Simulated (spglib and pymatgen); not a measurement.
```cif
data_N2Tc4
_chemical_formula_sum 'Tc4 N2'
_space_group_name_H-M_alt 'P63/mmc'
_space_group_IT_number 194
_space_group_name_Hall '-P 6c 2c'
_cell_length_a 2.82470
_cell_length_b 2.82470
_cell_length_c 9.68079
_cell_angle_alpha 90.000
_cell_angle_beta 90.000
_cell_angle_gamma 120.000
loop_
_atom_site_label
_atom_site_type_symbol
_atom_site_symmetry_multiplicity
_atom_site_Wyckoff_symbol
_atom_site_fract_x
_atom_site_fract_y
_atom_site_fract_z
_atom_site_occupancy
Tc1 Tc 4 f 0.33333 0.66667 0.10755 1
N1 N 2 d 0.66667 0.33333 0.25000 1
```

Question: Do the factor-group analysis of the Γ-point phonons.

Answer: Point group 6/mmm, 6 atoms in the primitive cell, 18 modes. Γ = A1g + 2B1g + E1g + 2E2g + 2A2u + B2u + 2E1u + E2u. Acoustic: A2u + E1u. IR active: A2u + E1u. Raman active: A1g + E1g + 2E2g. Silent: 2B1g + B2u + E2u. (Labels as in phonopy's character tables, standard setting.)

Question: State what symmetry allows for the dielectric, piezoelectric and elastic tensors.

Answer: 
* **Point group**: 6/mmm
* **Centre of inversion**: yes
* **Chiral (Sohncke) group**: no
* **Spontaneous polarisation**: forbidden
* **Dielectric tensor**: 2 independent; non-zero ε11, ε22, ε33
* **Piezoelectric tensor**: all zero
* **Elastic tensor**: 5 independent; non-zero C11, C12, C13, C22, C23, C33, C44, C55, C66

(Cartesian frame: a along x, b in the xy plane; Voigt indices.)

The structure is the DFT-relaxed one (GGA, GGA+U or r2SCAN) of Materials Project entry mp-1019316. Worked out with spglib and pymatgen to 0.01 Å.
